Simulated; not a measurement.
Dy (SMILES [Dy]), quintet (core potentials on Dy). Base run: B3LYP/def2-SVP.

Here is a job for the program.
Input for the program:
```yaml
crystal:
  periodic: [false, false, false]
  atoms:
    - {symbol: Dy, position_ang: [0.00000000, 0.00000000, 0.00000000]}
basis:
  gaussian:
    orbitals: def2-SVP
hamiltonian:
  xc: b3lyp
magnetization: {spin_polarized: true, initial_magnetization: 4}
```

The base run was repeated with changes; each row names its change, and settings that it needs were set with it.

| change | ΔE vs base (mEh) |
|---|---|
| base | 0.000 |
| accuracy = high | 0.000 |
| lower_state_search = light | 0.000 |
| lower_state_search = off | 0.000 |
| final_grid = 6, 12, 29 | 0.000 |
| point_charge = charge:1.0 position_ang:-2.3775, 1.7756, 0.4415 | -60.139 |
| final_grid = 10, 20, 41 | 0.000 |
| fitting.mean_field = def2-universal-JKFIT | 0.002 |
| point_charge = charge:-1.0 position_ang:-0.4973, -2.9345, -0.3758 | -53.516 |
| forces = on | 0.000 |
| final_grid = 4, 8, 17 | -0.080 |
